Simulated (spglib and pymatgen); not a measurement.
# ZnSnN2 structure problem

Space group Pna2₁ (No. 33); a = 5.854 Å, b = 6.737 Å, c = 5.481 Å, α = β = γ = 90.00°

```tsv
atom	site	symmetry	x	y	z
Zn	4a	1	0.4169	0.1250	0.4988
Sn	4a	1	0.0884	0.1249	0.9993
N	4a	1	0.0824	0.1256	0.3784
N	4a	1	0.0797	0.6242	0.3736
```

Question: Which reflections appear in the electron diffraction pattern down [001]?

Answer: one of each Friedel pair, out to 0.68 1/Å (kinematic intensities, thin crystal, no double diffraction; above 0.5 % of the strongest):

```json
[
 {"hkl": "110", "g (1/Å)": "0.226", "d (Å)": "4.419", "I (%)": "5.7"},
 {"hkl": "1 -1 0", "g (1/Å)": "0.226", "d (Å)": "4.419", "I (%)": "5.7"},
 {"hkl": "200", "g (1/Å)": "0.342", "d (Å)": "2.927", "I (%)": "57"},
 {"hkl": "120", "g (1/Å)": "0.342", "d (Å)": "2.920", "I (%)": "64"},
 {"hkl": "1 -2 0", "g (1/Å)": "0.342", "d (Å)": "2.920", "I (%)": "64"},
 {"hkl": "210", "g (1/Å)": "0.372", "d (Å)": "2.685", "I (%)": "4.0"},
 {"hkl": "2 -1 0", "g (1/Å)": "0.372", "d (Å)": "2.685", "I (%)": "4.0"},
 {"hkl": "130", "g (1/Å)": "0.477", "d (Å)": "2.097", "I (%)": "1.9"},
 {"hkl": "1 -3 0", "g (1/Å)": "0.477", "d (Å)": "2.097", "I (%)": "1.9"},
 {"hkl": "230", "g (1/Å)": "0.561", "d (Å)": "1.782", "I (%)": "1.7"},
 {"hkl": "2 -3 0", "g (1/Å)": "0.561", "d (Å)": "1.782", "I (%)": "1.7"},
 {"hkl": "320", "g (1/Å)": "0.592", "d (Å)": "1.689", "I (%)": "100"},
 {"hkl": "3 -2 0", "g (1/Å)": "0.592", "d (Å)": "1.689", "I (%)": "100"},
 {"hkl": "040", "g (1/Å)": "0.594", "d (Å)": "1.684", "I (%)": "100"},
 {"hkl": "400", "g (1/Å)": "0.683", "d (Å)": "1.464", "I (%)": "22"}
]
```

Structure: Materials Project mp-1029469, relaxed with DFT. Worked out with spglib and pymatgen to 0.01 Å.
